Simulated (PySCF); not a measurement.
Gas-phase reaction: 3 C₂H₄ ⇌ C₄H₁₀ (n-butane) + C₂H₂ (acetylene)

Energies from PySCF, thermal terms from the rigid-rotor harmonic-oscillator model, ideal gas at 1 bar. Table values come from the NASA 1993 polynomials. † marks an energy on the PBE0/def2-TZVP geometry and frequencies; other levels use their own. MP2 and CCSD(T) freeze the core. 6-31G* has spherical d functions here. All species are closed-shell singlets. B3LYP is the form with VWN-RPA correlation. MP2 isn't extrapolated to the basis-set limit. CCSD(T) isn't extrapolated to the basis-set limit.

```csv
level,"ΔH°(298 K), kJ"
table,-55.1
B3LYP/6-31G*,-45.4
CCSD(T)/def2-SVP†,[?]
HF/def2-TZVP†,-21.1
MP2/def2-SVP†,-90.7
MP2/def2-TZVPP†,-79.8
PBE/def2-SVP,-58.4
PBE/def2-TZVP†,[?]
PBE0/def2-SVP†,[?]
PBE0/def2-TZVP,-58.0
LDA/def2-TZVP†,-93.1
ωB97X-V/def2-TZVP†,[?]
```

**Question.** Complete the blanks.

**Answer.** 
- CCSD(T)/def2-SVP†, ΔH°(298 K), kJ: -61.0
- PBE/def2-TZVP†, ΔH°(298 K), kJ: -44.9
- PBE0/def2-SVP†, ΔH°(298 K), kJ: -71.4
- ωB97X-V/def2-TZVP†, ΔH°(298 K), kJ: -65.1
